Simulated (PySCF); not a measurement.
Gas-phase reaction: 2 AgF = Ag2 + 2 F

Computed with PySCF (xtb for GFN2) and rigid-rotor harmonic-oscillator thermochemistry at 1 bar. † marks an energy on the PBE0/def2-TZVP geometry and frequencies; other levels use their own. MP2 freezes the core. Open shells (unrestricted): F (multiplicity 2, electronic degeneracy 6); the rest are closed-shell singlets. GFN2 has no spin-polarisation term. Spin-orbit splitting is ignored; it lowers the true energy and changes the entropy of F. Ag: scalar-relativistic def2 core potential, no spin-orbit coupling. MP2 isn't extrapolated to the basis-set limit; its ΔH°(298 K) is 455.2 kJ in def2-SVP and 504.6 kJ in def2-TZVPP. The harmonic model lacks anharmonicity and excited electronic states, which grow with temperature; levels with a mode under 35 cm⁻¹ are left out.

```json
[
 {"level": "BLYP/def2-TZVP†", "ΔE electronic, kJ": "501", "ΔH°(298 K), kJ": "500", "ΔS°(298 K), J/K": "107", "ΔG°(1000 K), kJ": "389"},
 {"level": "GFN2-xTB", "ΔE electronic, kJ": "519", "ΔH°(298 K), kJ": "519", "ΔS°(298 K), J/K": "106", "ΔG°(1000 K), kJ": "410"},
 {"level": "HF/def2-TZVP†", "ΔE electronic, kJ": "275", "ΔH°(298 K), kJ": "274", "ΔS°(298 K), J/K": "107", "ΔG°(1000 K), kJ": "163"},
 {"level": "M06-2X/def2-TZVP†", "ΔE electronic, kJ": "495", "ΔH°(298 K), kJ": "494", "ΔS°(298 K), J/K": "107", "ΔG°(1000 K), kJ": "383"},
 {"level": "MP2/def2-SVP†", "ΔE electronic, kJ": "456", "ΔH°(298 K), kJ": "455", "ΔS°(298 K), J/K": "107", "ΔG°(1000 K), kJ": "344"},
 {"level": "PBE/def2-SVP", "ΔE electronic, kJ": "517", "ΔH°(298 K), kJ": "516", "ΔS°(298 K), J/K": "108", "ΔG°(1000 K), kJ": "404"},
 {"level": "PBE0/def2-SVP†", "ΔE electronic, kJ": "458", "ΔH°(298 K), kJ": "458", "ΔS°(298 K), J/K": "107", "ΔG°(1000 K), kJ": "347"},
 {"level": "PBE0/def2-TZVP", "ΔE electronic, kJ": "463", "ΔH°(298 K), kJ": "462", "ΔS°(298 K), J/K": "107", "ΔG°(1000 K), kJ": "351"},
 {"level": "LDA/def2-TZVP†", "ΔE electronic, kJ": "603", "ΔH°(298 K), kJ": "603", "ΔS°(298 K), J/K": "107", "ΔG°(1000 K), kJ": "492"},
 {"level": "ωB97M-V/def2-TZVP†", "ΔE electronic, kJ": "513", "ΔH°(298 K), kJ": "512", "ΔS°(298 K), J/K": "107", "ΔG°(1000 K), kJ": "401"},
 {"level": "ωB97X-V/def2-TZVP†", "ΔE electronic, kJ": "525", "ΔH°(298 K), kJ": "524", "ΔS°(298 K), J/K": "107", "ΔG°(1000 K), kJ": "413"}
]
```
ΔH° is lowest at HF/def2-TZVP† and highest at LDA/def2-TZVP†. No reference value is set beside these.
